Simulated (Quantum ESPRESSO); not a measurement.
**Fixed-spin-moment curve of TmIn**

Aim: the energy of TmIn as a function of the total spin moment of its primitive cell.

Main program and level: Quantum ESPRESSO 7.5; PBE with U = 4.8 eV on Tm f (atomic projectors); plane waves with SSSP 1.3 efficiency PBE potentials, no spin-orbit coupling.

Most raw output is cut from this account.

## (1) The structure

The structure is cubic, space group Pm-3m (No. 221). Conventional cell: a = 3.739 Å, b = 3.739 Å, c = 3.739 Å, α = 90.00°, β = 90.00°, γ = 90.00°. Nearest to Tm lie 8 In at 3.24 Å. In has 8 Tm at 3.24 Å nearest. Farther neighbours are not listed.

The cell comes from the Crystallography Open Database.

## (2) The free run

The input, pw.in:

```
&CONTROL
  calculation = 'scf'
  prefix = 'pwscf'
  outdir = './tmp'
  pseudo_dir = './pseudo'
  disk_io = 'nowf'
/
&SYSTEM
  ibrav = 0
  celldm(1) = 8
  nat = 2
  ntyp = 2
  ecutwfc = 50
  ecutrho = 400
  nbnd = 26
  occupations = 'smearing'
  smearing = 'fd'
  degauss = 0.00734986
  nspin = 2
  starting_magnetization(1) = 0.087
  starting_magnetization(2) = 0
/
&ELECTRONS
  conv_thr = 4d-09
  electron_maxstep = 150
  mixing_beta = 0.3
/
ATOMIC_SPECIES
Tm    168.9342 Tm.paw.z_23.atompaw.wentzcovitch.v1.2.upf
In    114.8180 In.pbe-dn-rrkjus_psl.0.2.2.UPF
CELL_PARAMETERS alat
   0.8832107474970    0.0000000000000    0.0000000000000
   0.0000000000000    0.8832107474970    0.0000000000000
   0.0000000000000    0.0000000000000    0.8832107474970
ATOMIC_POSITIONS crystal
Tm      0.5000000000    0.5000000000    0.5000000000
In      0.0000000000    0.0000000000    0.0000000000
K_POINTS automatic
8 8 8 0 0 0
HUBBARD {atomic}
U Tm-4f 4.8000
```

Launch:

```sh
OMP_NUM_THREADS=1 mpirun -n 2 pw.x -nk 2 -in pw.in > pw.out
```

The job ended after 86 s (2 MPI ranks of Arm Neoverse V2, shared host; peak memory 0.65 GiB; 2.9 min of CPU time).

Spin moment in the atom's sphere by atom:

```tsv
atom	spin moment in the atom's sphere (μB)
Tm1	1.09
In2	-0.01
```

Read from the output:

- smearing term TS: 0.2831 eV
- magnetization: 1.076 μB
- absolute magnetization: 1.104 μB
- final state: ferromagnetic

## (3) Moment fixed at 0 μB

The two spin channels are filled to separate Fermi energies, so that the total moment meets the target. Half of the up one less the down one is the slope dE/dM.

pw.in, as its differences from that of step 2:

```diff
@@ -19,4 +19,5 @@
   nspin = 2
-  starting_magnetization(1) = 0.087
+  starting_magnetization(1) = 0.0043
   starting_magnetization(2) = 0
+  tot_magnetization = 0
 /
```

Wall time 7.7 min (2 MPI ranks); peak memory 0.65 GiB.

Residual by cycle:

cycle, log10 residual and a bar from the least value:
```
        1        1.4 ##############################
       15       -0.5 ####################
       28       -3.3 ######
       42       -3.2 ######
       55       -4.4 
       69       -4.3 #
       82       -4.1 ##
       96       -4.3 
      109       -4.2 #
      123       -3.2 ######
      136       -4.1 ##
      150       -4.4
```

After 150 cycles the residual stands at 4.0e-5, against 2.2e-4 at cycle 76 and a least value of 3.7e-5. The cap of 150 cycles in the input ended the loop.

## (4) Moment fixed at 0.279 μB

pw.in, as its differences from that of step 3:

```diff
@@ -19,5 +19,5 @@
   nspin = 2
-  starting_magnetization(1) = 0.0043
+  starting_magnetization(1) = 0.0121
   starting_magnetization(2) = 0
-  tot_magnetization = 0
+  tot_magnetization = 0.279
 /
```

Elapsed: 91 s, on 2 MPI ranks; peak memory 0.65 GiB.

Spin moment in the atom's sphere by atom:

```tsv
atom	spin moment in the atom's sphere (μB)
Tm1	0.669
In2	-0.141
```

This step gave:

```
magnetization                                 : 0.279 μB
absolute magnetization                        : 1.181 μB
half the difference of the two Fermi energies : -355.2 meV
```

## (5) Moment fixed at 0.559 μB

pw.in, as its differences from that of step 4:

```diff
@@ -19,5 +19,5 @@
   nspin = 2
-  starting_magnetization(1) = 0.0121
+  starting_magnetization(1) = 0.0243
   starting_magnetization(2) = 0
-  tot_magnetization = 0.279
+  tot_magnetization = 0.559
 /
```

Run time: 77 s. Hardware: 2 MPI ranks; peak memory 0.65 GiB; 2.6 min of CPU time.

Read from the output:

```
magnetization                                 : 0.559 μB
absolute magnetization                        : 1.296 μB
half the difference of the two Fermi energies : -284 meV
largest moment                                : 0.8792 μB
```

## (6) What a mistake does

As a test, an input with a fault in it is run.

The input, pw.in:

```
&CONTROL
  calculation = 'scf'
  prefix = 'pwscf'
  outdir = './tmp'
  pseudo_dir = './pseudo'
  disk_io = 'nowf'
/
&SYSTEM
  ibrav = 0
  nat = 2
  ntyp = 2
  ecutwfc = 50
  ecutrho = 400
  nbnd = 26
  occupations = 'smearing'
  smearing = 'fd'
  degauss = 0.00734986
  nspin = 2
  starting_magnetization(1) = 0.087
  starting_magnetization(2) = 0
/
&ELECTRONS
  conv_thr = 4d-09
  electron_maxstep = 6
  mixing_beta = 0.3
/
ATOMIC_SPECIES
Tm    168.9342 Tm.paw.z_23.atompaw.wentzcovitch.v1.2.upf
In    114.8180 In.pbe-dn-rrkjus_psl.0.2.2.UPF
CELL_PARAMETERS angstrom
   3.7390000000    0.0000000000    0.0000000000
   0.0000000000    3.7390000000    0.0000000000
   0.0000000000    0.0000000000    3.7390000000
ATOMIC_POSITIONS crystal
Tm      0.5000000000    0.5000000000    0.5000000000
In      0.0000000000    0.0000000000    0.0000000000
K_POINTS automatic
8 8 8 0 0 0
HUBBARD {atomic}
U Tm-4f 4.8000
```

Run time: 23 s. Hardware: 2 MPI ranks; peak memory 0.49 GiB.

Residual by cycle:

cycle, log10 residual and a bar from the least value:
```
        1        1.4 ############
        2        2.7 ##############################
        3        1.2 #########
        4        0.5 
        5        0.5 
        6        0.5
```

After 6 cycles the residual stands at 3.4. The cap of 6 cycles in the input ended the loop.

The fault put into the input: too few SCF iterations.

## (7) The curve

The runs not shown differ in the target, the start and the number of states alone. The point at 1.08 μB is the free run, entered with slope zero.

The energy over the lowest by total spin moment:

```tsv
total spin moment (μB a cell)	energy over the lowest (meV a cell)
0.279	169
0.559	75.0
0.838	16.2
1.076	0
1.117	0.504
1.397	35.2
1.676	122
```

The dE/dM by total spin moment:

```tsv
total spin moment (μB a cell)	dE/dM (meV/μB)
0.279	-355
0.559	-284
0.838	-135
1.076	0
1.117	24.9
1.397	226
1.676	397
```

The largest site moment by total spin moment:

```tsv
total spin moment (μB a cell)	largest site moment (μB)
0.279	0.669
0.559	0.879
0.838	1.000
1.076	1.09
1.117	1.10
1.397	1.20
1.676	1.31
```

## (8) Results

```
moment of the free run                              : 1.08 μB a cell
ΔE/ΔM² from the lowest point to 1.40 and to 0.84 μB : 342 and 286 meV/μB²
```

In words: The points show one minimum alone. No converged point was had at 0 μB. The cell holds one seeded atom, so opposed orders, which may lie lower, cannot form in it. Open 4f shells have many stationary orbital fillings, so the state need not be the lowest, and spin-only moments miss the orbital part. Energies are free energies at an electronic temperature of 1160 K, which lowers moments and differences where the moments are itinerant. Degenerate orbitals of a corrected shell are partly filled. Whether a state of lower symmetry lies under this one was not tested; under a U it often does.

[Logs and program files are shortened in this print: banners, set-up blocks, solver, clock and traceback lines can be left out without a mark of their own.]

[Logs are printed without paths, hosts, clocks, repeated set-up lines and the standing remarks that a program may print on its own settings, such as how far it seeks lower states.]

[Hosts, paths, dates, database ids (printed as entryN), source tags and the programs' standing remarks are cut or masked in the printed files.]

[Where a cell is said to come from a database of computed structures, the database is the Materials Project.]
